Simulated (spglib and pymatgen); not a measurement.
Space group P-62m (No. 189); a = 7.7052 Å, b = 7.7052 Å, c = 3.8954 Å, α = 90.00°, β = 90.00°, γ = 120.00°

```tsv
atom	site	symmetry	x	y	z
Gd	3g	m2m	0.4091	0.4091	0.5000
In	3f	m2m	0.0000	0.2566	0.0000
Pd	2c	-6..	0.3333	0.6667	0.0000
Pd	1b	-62m	0.0000	0.0000	0.5000
```

The cell is strained by +3 % along [110]; perpendicular directions and fractional coordinates are kept.

Task: Which space group has the crystal after this change?

Result: Orthorhombic, point group mm2 (order 4, from 12), Pearson symbol oS18. Geometry alone; nothing is said of energy. Sites in one of the equivalent settings:

Space group Amm2 (No. 38); a = 3.895 Å, b = 13.346 Å, c = 7.936 Å, α = 90.00°, β = 90.00°, γ = 90.00°

```csv
atom,site,symmetry,x,y,z
Gd,4e,m..,0.5000,0.2955,0.2955
Gd,2b,mm2,0.5000,0.5000,0.9091
In,2a,mm2,0.0000,0.0000,0.7434
In,4d,m..,0.0000,0.1283,0.1283
Pd,4d,m..,0.0000,0.3333,0.0000
Pd,2b,mm2,0.5000,0.5000,0.5000
```

Coordinates from mp-20224 of the Materials Project (computed, not measured). Analysis: spglib and pymatgen, 0.01 Å.
